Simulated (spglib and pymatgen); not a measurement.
Space group R-3c, hexagonal axes (No. 167); a = b = 9.542 Å, c = 24.434 Å, α = β = 90.00°, γ = 120.00°

```
atom  site  symmetry       x       y       z
----  ----  --------  ------  ------  ------
Ho     12c        3.  0.0000  0.0000  0.1432
Se     18e        .2  0.2859  0.2859  0.2500
O      36f         1  0.2019  0.0286  0.0914
O      36f         1  0.6376  0.1308  0.6376
```

Primitive lattice vectors (Å):
```
 4.7712   2.7547   8.1448
-4.7712   2.7547   8.1448
 0.0000  -5.5094   8.1448
```

Problem. Compute the reciprocal basis b1, b2, b3 (a_i·b_j = 2π δ_ij).

Solution. rows in 1/Å:
```
 0.6584   0.3802   0.2571
-0.6584   0.3802   0.2571
 0.0000  -0.7603   0.2571
```

Zone volume 0.3862 Å⁻³.

Problem. Reduce the Γ-centred 4×4×4 Monkhorst–Pack mesh by symmetry and time reversal: how many points are left?

Solution. 13 of 64.

Problem. Give a standard band path and its points in this reciprocal basis.

Solution. Several could match; the one computed here: the path of Hinuma et al. (seekpath, lattice type hR1): Γ–T, T–H_2, H_0–L, L–Γ, Γ–S_0, S_2–F, F–Γ.

```tsv
point	k1	k2	k3
Γ	0.0000	0.0000	0.0000
T	0.5000	0.5000	0.5000
H_2	0.7571	0.2429	0.5000
H_0	0.5000	-0.2429	0.2429
L	0.5000	0.0000	0.0000
S_0	0.3715	-0.3715	0.0000
S_2	0.6285	0.0000	0.3715
F	0.5000	0.0000	0.5000
```

Structure: Materials Project mp-771136, relaxed with DFT. Analysis: spglib and pymatgen, 0.01 Å.
